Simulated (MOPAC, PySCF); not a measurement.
H3BrO3Si, SMILES `O[Si](O)(O)Br`, neutral singlet in the gas phase. 

Cartesian coordinates (Å):
```xyz
8

O     -0.4504     1.4321    -0.6063
Si    -0.0004    -0.0001     0.0011
O      1.6140    -0.1234    -0.0354
O     -0.6571    -1.1932    -0.8752
Br    -0.7050    -0.1608     2.1114
H     -0.2100     2.2239    -0.1227
H      2.0188    -0.8836     0.3851
H     -1.6099    -1.2950    -0.8580
```
Charge 0, spin multiplicity 1.

All levels are single points at this geometry (PBE0-D4/def2-TZVP); Pople sets use spherical d functions. Orbital energies aren't observables, and empty levels follow the basis.

B3LYP/6-31G* in PySCF gives gap (eV) = 8.57.

Q: Estimate the gap (eV) from each of these levels: B3LYP-D3(BJ)/def2-TZVP in PySCF; PBE0-D4/def2-TZVP in PySCF; BP86/6-31G* in PySCF; M06-2X/6-31G* in PySCF; SVWN5/6-31G* in PySCF; HF/6-31G* in PySCF; PM3 in MOPAC; PM7 in MOPAC.

A: 
```
level                            gap (eV)
-------------------------------  --------
B3LYP-D3(BJ)/def2-TZVP in PySCF      8.19
PBE0-D4/def2-TZVP in PySCF           8.84
BP86/6-31G* in PySCF                 6.85
M06-2X/6-31G* in PySCF              11.41
SVWN5/6-31G* in PySCF                6.71
HF/6-31G* in PySCF                  16.06
PM3 in MOPAC                        10.74
PM7 in MOPAC                         9.97
```
